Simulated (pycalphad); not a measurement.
An equivalent pycalphad script:

```python
from pycalphad import Database, equilibrium, calculate, variables as v
import numpy as np
db = Database('COST507.tdb')
comps = ['AL', 'SN', 'VA']
phases = ['BCT_A5', 'FCC_A1', 'LIQUID']
eq = equilibrium(db, comps, phases, {v.X('SN'): 0.376, v.T: np.arange(1600, 349, -25), v.P: 101325, v.N: 1}, output=['HM', 'SM'])
```

Computed with pycalphad from the COST 507 light-alloy database (1999), at 1 atm. The data set is of 1999 and partly superseded. Amounts are mole fractions of atoms.

Results at three of the temperatures:

```
T = 1425.00 K, P = 101325 Pa, N = 1 mol of atoms
G = -97368 J/mol, H = 46591 J/mol, S = 101.02 J/(mol K)  (SER reference)
chemical potentials (J/mol): Al -80165, Sn -125916
phase             fraction      x(Al)      x(Sn)
LIQUID              1.0000     0.6240     0.3760
```

```
T = 1325.00 K, P = 101325 Pa, N = 1 mol of atoms
G = -87375 J/mol, H = 43540 J/mol, S = 98.80 J/(mol K)  (SER reference)
chemical potentials (J/mol): Al -71300, Sn -114053
phase             fraction      x(Al)      x(Sn)
LIQUID              1.0000     0.6240     0.3760
```

```
T = 1100.00 K, P = 101325 Pa, N = 1 mol of atoms
G = -65763 J/mol, H = 36675 J/mol, S = 93.13 J/(mol K)  (SER reference)
chemical potentials (J/mol): Al -52260, Sn -88173
phase             fraction      x(Al)      x(Sn)
LIQUID              1.0000     0.6240     0.3760
```

Changes of the phase set, refined by bisection:

| T (°C) | phases above | phases below |
|---|---|---|
| 585.4 | liquid | fcc + liquid |
| 229 ± 1 | fcc + liquid | bct (Sn) + fcc |
